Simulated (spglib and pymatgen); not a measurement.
Space group Immm (No. 71); a = 4.974 Å, b = 8.530 Å, c = 8.678 Å, α = β = γ = 90.00°

```tsv
atom	site	symmetry	x	y	z
Ho	2a	mmm	0.0000	0.0000	0.0000
Al	4i	mm2	0.0000	0.0000	0.3489
Al	4g	m2m	0.0000	0.3459	0.0000
Al	4j	mm2	0.5000	0.0000	0.2017
Cu	8k	-1	0.2500	0.2500	0.2500
Cu	4h	m2m	0.5000	0.2303	0.0000
```

How many optical modes are there at Γ, of which symmetry, and which show in IR and Raman spectra?

Point group mmm, 13 atoms in the primitive cell, 39 modes. Γ = 4Ag + 2B1g + 2B2g + 4B3g + 3Au + 8B1u + 8B2u + 8B3u. Acoustic: B1u + B2u + B3u. IR active: 7B1u + 7B2u + 7B3u. Raman active: 4Ag + 2B1g + 2B2g + 4B3g. Silent: 3Au. (Labels as in phonopy's character tables, standard setting.)

The structure is the DFT-relaxed one (GGA, GGA+U or r2SCAN) of Materials Project entry mp-1224046. (spglib and pymatgen; tolerance 0.01 Å.)
